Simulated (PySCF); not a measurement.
Gas-phase reaction: 2 Al(CH₃)F₂ + 4 H + C₃H₄ (propyne) = 2 AlH(CH₃)₂ + CF₄

Computed with PySCF and rigid-rotor harmonic-oscillator thermochemistry at 1 bar. † marks an energy on the PBE0/def2-TZVP geometry and frequencies. CCSD(T) freezes the core. Open shells (unrestricted): H (multiplicity 2); the rest are closed-shell singlets. B3LYP is the form with VWN-RPA correlation. Methyl groups turn as free rotors in Al(CH₃)F₂, AlH(CH₃)₂. Al(CH₃)F₂, AlH(CH₃)₂: computed as isolated molecules; such fragments, hydroxides, amides, oligomers or adducts are transient or little studied in the gas. CCSD(T) isn't extrapolated to the basis-set limit; its ΔH°(298 K) is -337.7 kJ in def2-SVP and -313.1 kJ in def2-TZVPP. The harmonic model lacks anharmonicity and excited electronic states, which grow with temperature; levels with a mode under 35 cm⁻¹ are left out.

ΔH° and ΔS° at 298 K: B3LYP/def2-TZVP† -317 kJ, -442 J/K; CCSD(T)/def2-SVP† -338 kJ, -442 J/K; CCSD(T)/def2-TZVPP† -313 kJ, -442 J/K; M06-2X/def2-TZVP† -315 kJ, -442 J/K.

### Question
With the heat capacities included, give log10 K (1 bar) at 500, 800, 1000, 1600, 1800 K from B3LYP/def2-TZVP†, CCSD(T)/def2-SVP†, CCSD(T)/def2-TZVPP†, M06-2X/def2-TZVP†.

### Answer
```csv
T (K),B3LYP/def2-TZVP†,CCSD(T)/def2-SVP†,CCSD(T)/def2-TZVPP†,M06-2X/def2-TZVP†
500,9.7,11.9,9.3,9.5
800,-3.3,-2.0,-3.6,-3.4
1000,-7.7,-6.7,-8.0,-7.8
1600,-14.5,-13.8,-14.6,-14.6
1800,-15.7,-15.2,-15.9,-15.8
```
